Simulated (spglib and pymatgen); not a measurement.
## Sm$_{5}$(In$_{2}$Pt)$_{2}$ in Pbam

Space group Pbam (No. 55); a = 8.185 Å, b = 18.477 Å, c = 3.724 Å, α = β = γ = 90.00°

```csv
atom,site,symmetry,x,y,z
Sm,4g,..m,0.1163,0.4158,0.0000
Sm,4g,..m,0.2422,0.2211,0.0000
Sm,2a,..2/m,0.0000,0.0000,0.0000
In,4h,..m,0.4273,0.3508,0.5000
In,4h,..m,0.2894,0.0696,0.5000
Pt,4h,..m,0.0229,0.3039,0.5000
```

### Question
How many optical modes are there at Γ, of which symmetry, and which show in IR and Raman spectra?

### Answer
Point group mmm, 22 atoms in the primitive cell, 66 modes. Γ = 10Ag + 10B1g + 5B2g + 5B3g + 6Au + 6B1u + 12B2u + 12B3u. Acoustic: B1u + B2u + B3u. IR active: 5B1u + 11B2u + 11B3u. Raman active: 10Ag + 10B1g + 5B2g + 5B3g. Silent: 6Au. (Labels as in phonopy's character tables, standard setting.)

Structure: Materials Project mp-1209194, relaxed with DFT. Analysis: spglib and pymatgen, 0.01 Å.
